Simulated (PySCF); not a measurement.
Gas-phase reaction: 2 GeCl2 + C2Cl4 ⇌ 2 GeCl3 + 2 CCl

Energies from PySCF, thermal terms from the rigid-rotor harmonic-oscillator model, ideal gas at 1 bar. † marks an energy on the PBE0/def2-TZVP geometry and frequencies; other levels use their own. 6-31G* has spherical d functions here. Open shells (unrestricted): GeCl3 (multiplicity 2), CCl (multiplicity 2, electronic degeneracy 4); the rest are closed-shell singlets. Spin-orbit splitting is ignored; it lowers the true energy and changes the entropy of CCl. B3LYP is the form with VWN-RPA correlation. Ge: all electrons, no relativistic terms. GeCl3: computed as isolated molecules; such fragments, hydroxides, amides, oligomers or adducts are transient or little studied in the gas. The harmonic model lacks anharmonicity and excited electronic states, which grow with temperature; levels with a mode under 35 cm⁻¹ are left out. Soft modes under 120 cm⁻¹ make the harmonic entropy rough for C2Cl4.

ΔH° and ΔS° at 298 K: B3LYP/6-31G* 729 kJ, 194 J/K; BLYP/def2-TZVP† 697 kJ, 191 J/K; M06-2X/def2-TZVP† 692 kJ, 191 J/K.

Problem. With the heat capacities included, give log10 K (1 bar) at 600, 800, 1200, 1400, 2500 K from B3LYP/6-31G*, BLYP/def2-TZVP†, M06-2X/def2-TZVP†.

Solution. 
```json
[
 {"T (K)": "600", "B3LYP/6-31G*": "-53.2", "BLYP/def2-TZVP†": "-50.6", "M06-2X/def2-TZVP†": "-50.2"},
 {"T (K)": "800", "B3LYP/6-31G*": "-37.3", "BLYP/def2-TZVP†": "-35.4", "M06-2X/def2-TZVP†": "-35.1"},
 {"T (K)": "1200", "B3LYP/6-31G*": "-21.4", "BLYP/def2-TZVP†": "-20.2", "M06-2X/def2-TZVP†": "-20.0"},
 {"T (K)": "1400", "B3LYP/6-31G*": "-16.9", "BLYP/def2-TZVP†": "-15.9", "M06-2X/def2-TZVP†": "-15.7"},
 {"T (K)": "2500", "B3LYP/6-31G*": "-5.0", "BLYP/def2-TZVP†": "-4.5", "M06-2X/def2-TZVP†": "-4.4"}
]
```
